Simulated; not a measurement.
**N on Al(111): change of the work function**

How does N on the fcc site change the work function of Al(111) as the layer fills?

Calculated with an electronic-structure code; plane-wave DFT, PBE, built-in PAW (set soft_1); PAW set soft_1.

### 1. Set-up

The cell holds 4 atoms: 4 Al. Its edges and angles: a = 2.864 Å, b = 2.864 Å, c = 25.015 Å, α = 90.0°, β = 90.0°, γ = 60.0°. Vacuum lies along c.

### 2. The clean slab

The bare slab comes first, as the zero from which every change is counted. The two lowest layers are held at bulk places and the upper ones relax. The dipole correction removes the false field that a one-sided slab makes across the periodic vacuum, so each face gets a flat vacuum level of its own.

File input.yaml:

```yaml
crystal:
  lattice:
    - [2.8637824638, 0.0, 0.0]
    - [1.4318912319, 2.4801083646, 0.0]
    - [0.0, 0.0, 25.0148057707]
  atoms:
    - { symbol: Al, position: [0.0, 0.0, 0.3597869231] }
    - { symbol: Al, position: [0.3333333333, 0.3333333333, 0.4532623077] }
    - { symbol: Al, position: [0.6666666667, 0.6666666667, 0.5467376923] }
    - { symbol: Al, position: [0.0, 0.0, 0.6402130769] }
kpoints:
  mp_grid: { grid: [12, 12, 1] }
hamiltonian:
  xc: pbe
  pseudopotentials: { kind: paw, paw: { folder: soft_1 } }
scf:
  occupations: { method: fermi_dirac, width: 0.1 }
  convergence: { dr2_threshold: 1.0e-08 }
efield:
  axis: 3
  dipole_correction: true
  ramp_position: 0.97
  ramp_width: 0.06
relax:
  f_tol: 0.02
  max_steps: 60
  constraints: [{ sites: [0, 1] }]
output:
  write_potential: true
  write_density: true
  volumetric_format: npy
```

Command:

```bash
> dft run input.yaml --threads 2 --pin off --max-ram 4096MiB --backend cpu --events-out ev --progress --plain --runs-dir out
```

Numbers of over 12 decimals in the logs are rounded to 6 here.

The program printed:

```text
Engine: dft, aarch64-unknown-linux-gnu
Pseudopotentials: kind: paw
Pseudopotential: Al, paw, valence charge 3, recommended cutoff 420 eV (normal), soft_1/Al.paw
Functional definition: PBE
  parameter kappa = 0.804
  parameter beta = 0.066725
  exchange = pbe_x(kappa = kappa, mu = beta*pi^2/3)
  correlation = pbe_c(beta = beta)
Crystal: 4 atoms, lattice volume = 177.667 Å³
Basis set: ecut = 420 eV, 3467 PW (Γ), exchange–correlation on 40×40×360 points (8 copies of the dense FFT grid, shifted against one another)
Bands: 10, of which v1, the nominal top of the filled ones, is band 6 counted from 1 (5 counted from 0)
Symmetry: 6 space group operations
k-points: 19 of 144 (time reversal used)
Non-local potential: Al, projectors of the file, l = 0: 2, l = 1: 2, l = 2: 1
PAW form: soft (Blöchl's): semilocal exchange-correlation on the pseudo side does not see the compensation charge
PAW one-centre angular grid: Al, 110 points (default); XC on 64 Gauss nodes
Initial density: superposition of atomic densities (neutral atoms: chi_scale 0, normalization atom)
Initial wavefunctions: pseudopotential atomic-orbital guess
Functional: x = pbe(κ = 0.804, μ = 0.219515), c = pbe(β = 0.066725)
SCF iter   1: F=—  HF=-2149.892272 eV  |F-HF|=—  |Δ(HF+E_count)|=         —  Δρ=1.74e-2  dr2=4.45e0  ethr=3.10e-3  p=0.000 e·Å  D=3.44e-15 V/Å  ΔV_dip=-0.00 eV  dr2_dipole=1.92e-6  V_vac-E_F(+/−)=6.46/6.46 eV  ⟨swp⟩=9.1  Hψ=1823  notcnv=0
efield: sawtooth ramp at fractional position 0.9700 (set: `efield.ramp_position`, or a place that a band, a saddle search or an elastic batch's reference lends), width 0.0600; the density the first Hamiltonian is built on has a dipole p = 0.000 e·Å; the dipole correction subtracts the counter field D = 3.44e-15 V/Å, which shifts the + side's vacuum level by -0.00 eV against the − side's; the planar-averaged density in the ramp window peaks in size at 2.1e-8 e/Å³
preconditioner: auto → LDOS  [metal: Δε(μ)=0.103 eV  Ē_g=6.798 eV  σ=0.100 eV  W_gap=0.25  n_scr=12 (ndim 8)  ℏωp=9.7 eV  f_vac=0.496  D(μ)=1.85/eV (n_scr^D=10)  β→1.0]
SCF iter   2: F=—  HF=-2149.271364 eV  |F-HF|=—  |Δ(HF+E_count)|=   6.21e-1  Δρ=6.71e-3  dr2=1.34e-1  ethr=3.10e-3  p=-0.000 e·Å  D=-1.14e-4 V/Å  ΔV_dip=0.00 eV  dr2_dipole=5.05e-6  V_vac-E_F(+/−)=4.28/4.28 eV  ⟨swp⟩=3.2  Hψ=511  notcnv=0
SCF iter   3: F=—  HF=-2149.287404 eV  |F-HF|=—  |Δ(HF+E_count)|=   1.60e-2  Δρ=1.81e-3  dr2=3.77e-2  ethr=1.12e-3  p=-0.000 e·Å  D=-3.21e-5 V/Å  ΔV_dip=0.00 eV  dr2_dipole=2.75e-7  V_vac-E_F(+/−)=4.34/4.34 eV  ⟨swp⟩=2.4  Hψ=354  notcnv=0
SCF iter   4: F=—  HF=-2149.281725 eV  |F-HF|=—  |Δ(HF+E_count)|=   5.68e-3  Δρ=5.10e-4  dr2=4.40e-3  ethr=3.14e-4  p=-0.000 e·Å  D=-1.65e-5 V/Å  ΔV_dip=0.00 eV  dr2_dipole=6.36e-9  V_vac-E_F(+/−)=4.17/4.17 eV  ⟨swp⟩=2.1  Hψ=337  notcnv=0
SCF iter   5: F=—  HF=-2149.281232 eV  |F-HF|=—  |Δ(HF+E_count)|=   4.93e-4  Δρ=1.49e-4  dr2=2.21e-4  ethr=3.67e-5  p=-0.000 e·Å  D=-7.75e-6 V/Å  ΔV_dip=0.00 eV  dr2_dipole=2.23e-10  V_vac-E_F(+/−)=4.09/4.09 eV  ⟨swp⟩=2.3  Hψ=321  notcnv=0
SCF iter   6: F=—  HF=-2149.281230 eV  |F-HF|=—  |Δ(HF+E_count)|=   2.19e-6  Δρ=2.47e-5  dr2=5.61e-6  ethr=1.84e-6  p=-0.000 e·Å  D=-2.09e-6 V/Å  ΔV_dip=0.00 eV  dr2_dipole=2.38e-12  V_vac-E_F(+/−)=4.06/4.06 eV  ⟨swp⟩=2.5  Hψ=302  notcnv=0
SCF iter   7: F=—  HF=-2149.281270 eV  |F-HF|=—  |Δ(HF+E_count)|=   4.03e-5  Δρ=4.80e-6  dr2=1.46e-7  ethr=4.67e-8  p=-0.000 e·Å  D=-4.51e-7 V/Å  ΔV_dip=0.00 eV  dr2_dipole=1.44e-11  V_vac-E_F(+/−)=4.05/4.05 eV  ⟨swp⟩=2.4  Hψ=309  notcnv=0
SCF iter   8: F=-2149.281270 eV  HF=-2149.281270 eV  |F-HF|=4.27e-9  |Δ(HF+E_count)|=   7.51e-8  Δρ=6.69e-7  dr2=1.31e-9  ethr=8.33e-11  p=-0.000 e·Å  D=-6.20e-8 V/Å  ΔV_dip=0.00 eV  dr2_dipole=1.56e-12  V_vac-E_F(+/−)=4.05/4.05 eV  ⟨swp⟩=10.4  Hψ=1395  notcnv=0
SCF 1 converged in 8 iterations: F = -2149.281270 eV  dr2 = 1.31e-9
  greatest PAW one-centre occupation: 0.463 electrons in one spin orbital (limit 2), on the Al atom at site 0 (counted from 0), in its partial waves of l = 0
relax step   1: F+E_penalty+E_count = -2149.28127027 eV  Δ(F+E_penalty+E_count) = +0.000e0 eV  max|allowed force component| = 1.323e-1 eV/Å  Δτ_max = 0.0000 Å  (8 SCF iters, accepted)
Initial density: handed on by an earlier stage of this run
Initial wavefunctions: those handed on with the density
iter 1 solved again at ethr=3.36e-4 eV; its pass at ethr=3.10e-3 eV (dr2=4.04e-2 eV) is discarded
SCF iter   1: F=—  HF=-2149.287734 eV  |F-HF|=—  |Δ(HF+E_count)|=         —  Δρ=1.35e-3  dr2=3.92e-2  ethr=3.36e-4  p=-0.000 e·Å  D=-6.38e-8 V/Å  ΔV_dip=0.00 eV  dr2_dipole=4.78e-3  V_vac-E_F(+/−)=4.05/4.05 eV  ⟨swp⟩=1.1  Hψ=1141  notcnv=0
efield: sawtooth ramp at fractional position 0.9700 (set: `efield.ramp_position`, or a place that a band, a saddle search or an elastic batch's reference lends), width 0.0600; the density the first Hamiltonian is built on has a dipole p = -0.000 e·Å; the dipole correction subtracts the counter field D = -6.38e-8 V/Å, which shifts the + side's vacuum level by +0.00 eV against the − side's; the planar-averaged density in the ramp window peaks in size at 1.4e-7 e/Å³
preconditioner: auto → LDOS  [metal: Δε(μ)=0.062 eV  Ē_g=6.503 eV  σ=0.100 eV  W_gap=0.15  n_scr=12 (ndim 8)  ℏωp=9.7 eV  f_vac=0.521  D(μ)=1.95/eV (n_scr^D=10)  β→1.0]
SCF iter   2: F=—  HF=-2149.284586 eV  |F-HF|=—  |Δ(HF+E_count)|=   3.15e-3  Δρ=4.32e-4  dr2=1.30e-3  ethr=3.27e-4  p=0.000 e·Å  D=4.44e-6 V/Å  ΔV_dip=-0.00 eV  dr2_dipole=2.66e-4  V_vac-E_F(+/−)=4.03/4.03 eV  ⟨swp⟩=1.9  Hψ=250  notcnv=0
SCF iter   3: F=—  HF=-2149.284450 eV  |F-HF|=—  |Δ(HF+E_count)|=   1.35e-4  Δρ=2.01e-4  dr2=3.24e-4  ethr=1.08e-5  p=0.000 e·Å  D=4.99e-5 V/Å  ΔV_dip=-0.00 eV  dr2_dipole=1.57e-6  V_vac-E_F(+/−)=4.02/4.02 eV  ⟨swp⟩=2.5  Hψ=347  notcnv=0
SCF iter   4: F=—  HF=-2149.284416 eV  |F-HF|=—  |Δ(HF+E_count)|=   3.38e-5  Δρ=2.11e-5  dr2=3.46e-6  ethr=2.70e-6  p=0.000 e·Å  D=7.20e-5 V/Å  ΔV_dip=-0.00 eV  dr2_dipole=1.22e-7  V_vac-E_F(+/−)=4.02/4.02 eV  ⟨swp⟩=2.1  Hψ=261  notcnv=0
SCF iter   5: F=—  HF=-2149.284426 eV  |F-HF|=—  |Δ(HF+E_count)|=   9.68e-6  Δρ=7.11e-6  dr2=1.81e-7  ethr=2.88e-8  p=0.000 e·Å  D=6.53e-5 V/Å  ΔV_dip=-0.00 eV  dr2_dipole=9.03e-9  V_vac-E_F(+/−)=4.02/4.02 eV  ⟨swp⟩=2.3  Hψ=341  notcnv=0
SCF iter   6: F=-2149.284426 eV  HF=-2149.284426 eV  |F-HF|=4.06e-9  |Δ(HF+E_count)|=   1.29e-7  Δρ=1.34e-6  dr2=9.98e-9  ethr=8.33e-11  p=0.000 e·Å  D=5.93e-5 V/Å  ΔV_dip=-0.00 eV  dr2_dipole=6.62e-11  V_vac-E_F(+/−)=4.02/4.02 eV  ⟨swp⟩=10.2  Hψ=1363  notcnv=0
SCF 2 converged in 6 iterations: F = -2149.284426 eV  dr2 = 9.98e-9
  greatest PAW one-centre occupation: 0.463 electrons in one spin orbital (limit 2), on the Al atom at site 3 (counted from 0), in its partial waves of l = 0
relax step   2: F+E_penalty+E_count = -2149.28442617 eV  Δ(F+E_penalty+E_count) = -3.156e-3 eV  max|allowed force component| = 5.714e-2 eV/Å  Δτ_max = 0.0624 Å  (6 SCF iters, accepted)
SCF iter   1: F=—  HF=-2149.284808 eV  |F-HF|=—  |Δ(HF+E_count)|=         —  Δρ=2.16e-4  dr2=1.08e-3  ethr=4.14e-5  p=0.000 e·Å  D=5.93e-5 V/Å  ΔV_dip=-0.00 eV  dr2_dipole=1.88e-4  V_vac-E_F(+/−)=4.02/4.02 eV  ⟨swp⟩=2.6  Hψ=658  notcnv=0
efield: sawtooth ramp at fractional position 0.9700 (set: `efield.ramp_position`, or a place that a band, a saddle search or an elastic batch's reference lends), width 0.0600; the density the first Hamiltonian is built on has a dipole p = 0.000 e·Å; the dipole correction subtracts the counter field D = 5.93e-5 V/Å, which shifts the + side's vacuum level by -0.00 eV against the − side's; the planar-averaged density in the ramp window peaks in size at 4.1e-8 e/Å³
preconditioner: auto → LDOS  [metal: Δε(μ)=0.067 eV  Ē_g=6.492 eV  σ=0.100 eV  W_gap=0.16  n_scr=12 (ndim 8)  ℏωp=9.7 eV  f_vac=0.520  D(μ)=1.91/eV (n_scr^D=10)  β→1.0]
SCF iter   2: F=—  HF=-2149.284702 eV  |F-HF|=—  |Δ(HF+E_count)|=   1.06e-4  Δρ=1.29e-4  dr2=8.56e-5  ethr=8.97e-6  p=0.000 e·Å  D=7.34e-5 V/Å  ΔV_dip=-0.00 eV  dr2_dipole=7.88e-7  V_vac-E_F(+/−)=4.02/4.02 eV  ⟨swp⟩=1.3  Hψ=348  notcnv=0
SCF iter   3: F=—  HF=-2149.284709 eV  |F-HF|=—  |Δ(HF+E_count)|=   6.56e-6  Δρ=2.30e-5  dr2=1.01e-5  ethr=7.13e-7  p=-0.000 e·Å  D=-1.96e-5 V/Å  ΔV_dip=0.00 eV  dr2_dipole=1.88e-6  V_vac-E_F(+/−)=4.02/4.02 eV  ⟨swp⟩=2.9  Hψ=390  notcnv=0
SCF iter   4: F=—  HF=-2149.284707 eV  |F-HF|=—  |Δ(HF+E_count)|=   1.70e-6  Δρ=5.46e-6  dr2=6.36e-7  ethr=8.38e-8  p=-0.000 e·Å  D=-4.15e-5 V/Å  ΔV_dip=0.00 eV  dr2_dipole=1.03e-7  V_vac-E_F(+/−)=4.02/4.02 eV  ⟨swp⟩=1.4  Hψ=227  notcnv=0
SCF iter   5: F=—  HF=-2149.284707 eV  |F-HF|=—  |Δ(HF+E_count)|=   1.57e-8  Δρ=9.41e-7  dr2=2.53e-9  ethr=8.33e-11  p=-0.000 e·Å  D=-4.70e-5 V/Å  ΔV_dip=0.00 eV  dr2_dipole=3.95e-10  V_vac-E_F(+/−)=4.02/4.02 eV  ⟨swp⟩=8.6  Hψ=1451  notcnv=0
SCF iter   6: F=-2149.284707 eV  HF=-2149.284707 eV  |F-HF|=3.45e-10  |Δ(HF+E_count)|=   1.17e-8  Δρ=2.35e-7  dr2=2.92e-10  ethr=2.11e-11  p=-0.000 e·Å  D=-5.11e-5 V/Å  ΔV_dip=0.00 eV  dr2_dipole=6.86e-11  V_vac-E_F(+/−)=4.02/4.02 eV  ⟨swp⟩=6.2  Hψ=1152  notcnv=0
SCF 3 converged in 6 iterations: F = -2149.284707 eV  dr2 = 2.92e-10
relax step   3: F+E_penalty+E_count = -2149.28470693 eV  Δ(F+E_penalty+E_count) = -2.808e-4 eV  max|allowed force component| = 2.477e-3 eV/Å  Δτ_max = 0.0093 Å  (6 SCF iters, accepted)
NSCF: frozen V_eff on 19 k-points
the band table was solved once a step of the walk had ended and its energy, with any forces and stress, was formed, with the checks that follow a solve (1970 applications of the Hamiltonian). They found nothing against the state; the energy, forces and stress were not computed again (output.eigenvalues in the input reference)
SCF converged after 6 iterations
Free energy (F): -2149.284707 eV
Harris-Foulkes:  -2149.284707 eV  (|F-HF|=3.45e-10)
Internal energy: -2149.222198 eV  (E = F + TS)
E sigma→0 (E₀):  -2149.253453 eV
Entropy (-TS):   -0.062509 eV (-15.627 meV/atom)
Fermi energy:    0.476011 eV
Dipole field:    D = -0.000063 V/Å  (p = -0.000062 e·Å, saw-weighted, corrected)
Work function:   Φ+ = 4.0200 eV   Φ− = 4.0184 eV
Levels:          The Fermi level and band energies are counted from a zero that moves with the ramp; work functions are not
--- Per-component energies (eV) ---
  E_band       = -44.447967
  E_kinetic    = 86.551425
  E_local      = -3012.627425  (includes V_loc(G=0)·N_el)
  E_nonlocal   = 40.274603
  E_hartree    = 1484.509197
  E_xc         = -148.583350
  E_vxc        = -113.747655  (∫ρ·V_xc dr)
  E_paw        = -1877.520906  (= ΣΔE_a)
  E_vpaw       = -13.917376  (= ΣTr[D̂ρ^β])
  E_aug_tail   = -0.000009  (compensation charges beyond the density's cutoff)
  E_efield     = 0.000000  (sawtooth field / dipole correction)
  E_vefield    = -0.000021  (∫n·V_field dr)
  E_ewald      = 1278.174266
  E_smearing   = -0.062509  (= −TS)
  E_closure    = 0.000000  (closes the sum)
  Σ components = -2149.284707   (vs F -2149.284707, Δ=0.00e0)
--- Forces (eV/Å), atoms counted from 1 ---
  atom   1  Al    -0.00000000     0.00000000     0.01109406
  atom   2  Al     0.00000000     0.00000000    -0.01209667
  atom   3  Al     0.00000000    -0.00000000    -0.00147309
  atom   4  Al     0.00000000    -0.00000000     0.00247728
  max |Σ_I F_I| component: 1.57e-6 eV/Å
--- Band table (eV; the first three rows and the last of 19) ---
  k-point 0: bands = ["-10.3237", "-9.2301", "-7.6221", "-5.3483", "-2.8903", "0.0371", "2.5898", "4.0104", "4.4317", "5.4461"]
  k-point 1: bands = ["-10.1572", "-9.0644", "-7.4577", "-5.1840", "-2.7340", "0.1928", "2.7450", "4.1736", "4.5978", "5.6075"]
  k-point 2: bands = ["-9.6588", "-8.5687", "-6.9657", "-4.6934", "-2.2658", "0.6532", "3.1892", "4.6387", "5.0761", "5.6462"]
  k-point 18: bands = ["-2.6090", "-2.5315", "-2.5310", "-1.6046", "-1.6004", "-1.4779", "-0.1671", "-0.1667", "0.8291", "2.3609"]
--- Relaxed structure (3 steps of the walk, 3 accepted, 0 SCFs on fresh bases) ---
  F+E_penalty+E_count = -2149.28470693 eV   max|allowed force component| = 2.477e-3 eV/Å
  atoms:
    - { symbol: Al, position: [0.0, 0.0, 0.3597869231] }
    - { symbol: Al, position: [0.333333, 0.333333, 0.453262] }
    - { symbol: Al, position: [0.666667, 0.666667, 0.544616] }
    - { symbol: Al, position: [0, 0, 0.637885] }
```

Run time: 6 s. Hardware: 2 threads of Arm Neoverse V1, shared host; peak memory 0.3 GiB; 11 s of CPU time.

Relaxation path:

```
step  energy less that of the first step (eV)  largest force component (eV/Å)
   1                                   0.0000                          0.1323
   2                                  -0.0032                          0.0571
   3                                  -0.0034                          0.0025
```

Forces are held to the 6 operations that the run works with; a distortion that breaks them can't arise in this run.

The atoms that moved most (Å):

```
atom     dx     dy      dz  length
 Al4  0.000  0.000  -0.058   0.058
 Al3  0.000  0.000  -0.053   0.053
```

The relaxed structure:

```xyz
4
Lattice="2.8638 0.0000 0.0000 1.4319 2.4801 0.0000 0.0000 0.0000 25.0148" Properties=species:S:1:pos:R:3
Al    0.0000    0.0000    9.0000
Al    1.4319    0.8267   11.3383
Al    2.8638    1.6534   13.6235
Al    0.0000    0.0000   15.9566
```

This step gave:

| Quantity | Value |
| --- | --- |
| energy at zero smearing | -2149.2535 eV |
| work function, upper face | 4.020 eV |
| dipole along the normal | -6.18e-5 e·Å |

Running mean over 2.338 Å of the planar mean; the ramp of the sawtooth is left out. Table of electron's electrostatic potential energy less the Fermi level by z:

z (Å), electron's electrostatic potential energy less the Fermi level (eV) and a bar from the least value:
```
        4       4.02 ##############################
        5       4.01 ##############################
        6       3.92 ##############################
        7       2.91 ##########################
        8      -1.00 ############
        9      -3.91 #
       10      -4.08 #
       11      -4.11 #
       12      -4.28 
       13      -4.27 
       14      -4.12 #
       15      -4.10 #
       16      -3.88 #
       17      -0.82 ############
       18       3.02 ##########################
       19       3.93 ##############################
       20       4.01 ##############################
       21       4.02 ##############################
```

The relaxation took 3 steps and lowered the energy by 0.0034 eV; the largest force on the free atoms ends at 0.0025 eV/Å.

The work function of the upper face is 4.02 eV.

[end of part 1 of 4]

[Logs are printed without paths, hosts, clocks, repeated set-up lines and the standing remarks that a program may print on its own settings, such as how far it seeks lower states.]

[Hosts, paths, dates, database ids (printed as entryN), source tags and the programs' standing remarks are cut or masked in the printed files.]

[Maps of the electrostatic potential energy from the program leave out the sawtooth potential of an applied field or a dipole correction, so their vacuum need not be flat; planar profiles and work functions include it.]
